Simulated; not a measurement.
**Convergence study of the plane-wave cutoff for AlN (Fm-3m, 2 atoms in the cell)**

```
CELL_PARAMETERS angstrom
      0.00000     2.04469     2.04469
      2.04469     0.00000     2.04469
      2.04469     2.04469     0.00000
ATOMIC_POSITIONS crystal
  Al 0.50000 0.50000 0.50000
  N  0.00000 0.00000 0.00000
```

Method: LDA (PW92), default PAW files made with PBE (plane waves).

Base settings: basis.ecutwfc = 420 eV; kpoints.mp_grid.grid = 10 10 10; hamiltonian.xc = lda; hamiltonian.pseudopotentials = {kind: paw} (the program's default PAW files); scf.occupations.method = fixed.

The second cell is the first with its lattice scaled by 0.98.

The mesh stays at the base's, so the ladder's end is converged at best in this setting alone.

The first pressure column holds the program's estimate of the finite-basis (Pulay) stress, which hides part of the cutoff error; the other is without it.

Only quantities that move along the ladder and can be compared are tabulated.

The count of work is k-points × plane waves × bands × iterations; it is no time. 

The starting cell comes from a database of computed structures (which also holds hypothetical and non-ambient phases and stackings), without a prior relaxation at this level. Its lattice was rescaled by up to half a per cent. In the base run, with a pressure of about -14 GPa the cell is away from its equilibrium volume at this level.

| basis.ecutwfc | free energy less the last step's (meV/atom) | energy of the compressed cell less the first (meV/atom) | pressure (GPa) | pressure without the Pulay estimate (GPa) | gap on the mesh (eV) | count of work / last |
|---|---|---|---|---|---|---|
| 145 eV | 6015.69 | 44.70 | 16.30 | -170.96 | 2.700 | 0.061 |
| 170 eV | 3696.26 | 100.53 | 36.24 | -143.44 | 2.338 | 0.052 |
| 190 eV | 2294.85 | 71.87 | 19.52 | -115.19 | 3.979 | 0.091 |
| 210 eV | 1411.19 | 33.25 | -2.67 | -90.51 | 3.703 | 0.091 |
| 230 eV | 881.88 | -4.24 | -13.79 | -70.69 | 4.109 | 0.11 |
| 250 eV | 563.16 | -30.17 | -17.68 | -55.81 | 4.171 | 0.14 |
| 295 eV | 206.08 | -24.73 | -15.17 | -34.14 | 4.095 | 0.15 |
| 335 eV | 69.77 | -23.14 | -14.26 | -22.83 | 4.150 | 0.21 |
| 380 eV | 15.98 | -22.06 | -14.18 | -16.93 | 4.148 | 0.23 |
| 420 eV | 3.56 | -22.61 | -14.34 | -15.04 | 4.151 | 0.27 |
| 460 eV | 0.88 | -22.58 | -14.32 | -14.47 | 4.151 | 0.31 |
| 505 eV | 0.38 | -22.54 | -14.31 | -14.33 | 4.151 | 0.37 |
| 565 eV | 0.28 | -22.55 | -14.31 | -14.32 | 4.151 | 0.43 |
| 630 eV | 0.18 | -22.55 | -14.31 | -14.32 | 4.151 | 0.49 |
| 735 eV | 0.14 | -22.55 | -14.31 | -14.31 | 4.151 | 0.60 |
| 840 eV | 0.08 | -22.55 | -14.31 | -14.32 | 4.151 | 0.76 |
| 1010 eV | 0.00 | -22.55 | -14.31 | -14.31 | 4.151 | 1.0 |

Coarsest basis.ecutwfc that holds the free energy within 1 meV/atom of the last step, with all finer ones: 460 eV, at 0.31 of the last step's count of work; the step before is off by 3.6 meV/atom.

Coarsest basis.ecutwfc that holds the pressure without the Pulay estimate within 0.2 GPa of the last step, with all finer ones: 460 eV, at 0.31 of the last step's count of work; the step before is off by 0.72 GPa.

Coarsest basis.ecutwfc that holds the pressure within 1 GPa of the last step, with all finer ones: 295 eV, at 0.15 of the last step's count of work; the step before is off by 3.4 GPa.

The energy difference between the two cells stays within 1 meV/atom of the last step's from 335 eV on, the total only from 460 eV on: much of the error is common to both cells and cancels.

At the lowest cutoff the pressure without the Pulay estimate lies 157 GPa under the last step's, the usual sign of Pulay stress in an incomplete plane-wave basis.

Keys are those of the program.
